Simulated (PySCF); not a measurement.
Gas-phase reaction: 3 SiF2 + SiH4 + F2 → 4 SiHF2

Computed with PySCF and rigid-rotor harmonic-oscillator thermochemistry at 1 bar. † marks an energy on the PBE0/def2-TZVP geometry and frequencies; other levels use their own. MP2 freezes the core. 6-31G* has spherical d functions here. Open shells (unrestricted): SiHF2 (multiplicity 2); the rest are closed-shell singlets. B3LYP is the form with VWN-RPA correlation. SiHF2: computed as isolated molecules; such fragments, hydroxides, amides, oligomers or adducts are transient or little studied in the gas. MP2 isn't extrapolated to the basis-set limit; its ΔH°(298 K) is -495.0 kJ in def2-SVP and -558.8 kJ in def2-TZVPP. The harmonic model lacks anharmonicity and excited electronic states, which grow with temperature; levels with a mode under 35 cm⁻¹ are left out.

| level | ΔE electronic, kJ | ΔH°(298 K), kJ | ΔS°(298 K), J/K | ΔG°(800 K), kJ |
|---|---|---|---|---|
| B3LYP/def2-TZVP† | -492 | -485 | -89 | -415 |
| HF/6-31G* | -649 | -640 | -91 | -567 |
| HF/def2-TZVP† | -728 | -722 | -89 | -651 |
| MP2/def2-TZVPP† | -566 | -559 | -89 | -488 |
| PBE/def2-SVP | -430 | -425 | -88 | -355 |
| r2SCAN/def2-TZVP† | -590 | -583 | -89 | -513 |
| ωB97X-V/def2-TZVP† | -497 | -490 | -89 | -419 |
ΔH° is lowest at HF/def2-TZVP† and highest at PBE/def2-SVP. No reference value is set beside these.
